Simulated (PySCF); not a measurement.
Gas-phase reaction: 2 BaCl2 ⇌ 2 BaCl + Cl2

Computed with PySCF and rigid-rotor harmonic-oscillator thermochemistry at 1 bar. 'Table' is the NASA 1993 thermochemical table (part measured, part estimated). † marks an energy on the PBE0/def2-TZVP geometry and frequencies. CCSD(T) freezes the core. Open shells (unrestricted): BaCl (multiplicity 2); the rest are closed-shell singlets. B3LYP is the form with VWN-RPA correlation. Ba: scalar-relativistic def2 core potential, no spin-orbit coupling. CCSD(T) isn't extrapolated to the basis-set limit. The table's entry may be an old estimate for BaCl2, BaCl (not checked at source).

| level | ΔH°(298 K), kJ |
|---|---|
| table | 713.0 |
| B3LYP/def2-TZVP† | 684.7 |
| CCSD(T)/def2-SVP† | [?] |
| HF/def2-TZVP† | 658.8 |
| PBE0/def2-SVP† | [?] |
| ωB97M-V/def2-TZVP† | [?] |

### Question
Complete the blanks.

### Answer

- CCSD(T)/def2-SVP†, ΔH°(298 K), kJ: 671.8
- PBE0/def2-SVP†, ΔH°(298 K), kJ: 721.4
- ωB97M-V/def2-TZVP†, ΔH°(298 K), kJ: 720.9
